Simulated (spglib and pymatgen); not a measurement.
Space group Pm-3m (No. 221); a = 4.627 Å, b = 4.627 Å, c = 4.627 Å, α = 90.00°, β = 90.00°, γ = 90.00°

| atom | site | symmetry | x | y | z |
|---|---|---|---|---|---|
| Lu | 3c | 4/mm.m | 0.0000 | 0.5000 | 0.5000 |
| Al | 1a | m-3m | 0.0000 | 0.0000 | 0.0000 |

### Question
Do the factor-group analysis of the Γ-point phonons.

### Answer
Point group m-3m, 4 atoms in the primitive cell, 12 modes. Γ = 3T1u + T2u. Acoustic: T1u. IR active: 2T1u. Raman active: none. Silent: T2u. (Labels as in phonopy's character tables, standard setting.)

Structure: Materials Project mp-1185427, relaxed with DFT. By spglib and pymatgen, symprec 0.01 Å.
